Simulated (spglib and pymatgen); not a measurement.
## Rb₂Te in Fm-3m

Space group Fm-3m (No. 225); a = 8.5622 Å, b = 8.5622 Å, c = 8.5622 Å, α = 90.00°, β = 90.00°, γ = 90.00°

```tsv
atom	site	symmetry	x	y	z
Rb	8c	-43m	0.2500	0.2500	0.2500
Te	4a	m-3m	0.0000	0.0000	0.0000
```

In the conventional cell, repeated periodically, the Te atom at (0.0000, 0.0000, 0.0000) of the first cell is replaced by Sc; no atom relaxes.

**Question.** Which space group has the crystal after this change?

**Answer.** Cubic, point group m-3m (order 48, from 48), Pearson symbol cP12. (No energy is implied.) Sites in one of the equivalent settings:

Space group Pm-3m (No. 221); a = b = c = 8.562 Å, α = β = γ = 90.00°

```json
[
 {"atom": "Rb", "site": "8g", "symmetry": ".3m", "x": "0.2500", "y": "0.2500", "z": "0.2500"},
 {"atom": "Sc", "site": "1a", "symmetry": "m-3m", "x": "0.0000", "y": "0.0000", "z": "0.0000"},
 {"atom": "Te", "site": "3c", "symmetry": "4/mm.m", "x": "0.0000", "y": "0.5000", "z": "0.5000"}
]
```

The structure is the DFT-relaxed one (GGA, GGA+U or r2SCAN) of Materials Project entry mp-441. (spglib and pymatgen; tolerance 0.01 Å.)
